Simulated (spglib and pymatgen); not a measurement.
Total pair distribution g(r) of the ideal crystal, all pairs weighted alike, broadened by a Gaussian of σ = 0.08 Å:

```tsv
r (Å)	g(r)
2.9	0.00
3.0	0.01
3.1	0.23
3.2	1.79
3.3	3.43
3.4	1.87
3.5	1.00
3.6	4.80
3.7	7.32
3.8	2.43
3.9	0.17
4.0	0.00
4.1	0.00
4.2	0.00
4.3	0.00
4.4	0.01
4.5	0.26
4.6	1.44
4.7	1.69
4.8	0.43
4.9	0.13
5.0	0.27
5.1	0.14
5.2	0.02
5.3	0.00
5.4	0.01
5.5	0.26
5.6	1.73
5.7	2.43
5.8	0.92
5.9	1.70
6.0	2.85
```

Problem. Which structure gives this pair distribution?
A. AlP, F-43m (No. 216), a = b = c = 5.4730 Å, α = β = γ = 90.00°
B. BP, F-43m (No. 216), a = b = c = 4.5321 Å, α = β = γ = 90.00°
C. K3P, P6₃/mmc (No. 194), a = b = 5.6740 Å, c = 10.0220 Å, α = β = 90.00°, γ = 120.00°
D. InP, F-43m (No. 216), a = b = c = 5.9039 Å, α = β = γ = 90.00°

Solution. C, K3P, P6₃/mmc (No. 194), a = b = 5.6740 Å, c = 10.0220 Å, α = β = 90.00°, γ = 120.00°

Other candidates: InP, DFT-relaxed, Materials Project mp-20351; AlP, DFT-relaxed, Materials Project mp-1550; BP, DFT-relaxed, Materials Project mp-1479.

Structure: Materials Project mp-7897, relaxed with DFT. Worked out with spglib and pymatgen to 0.01 Å.
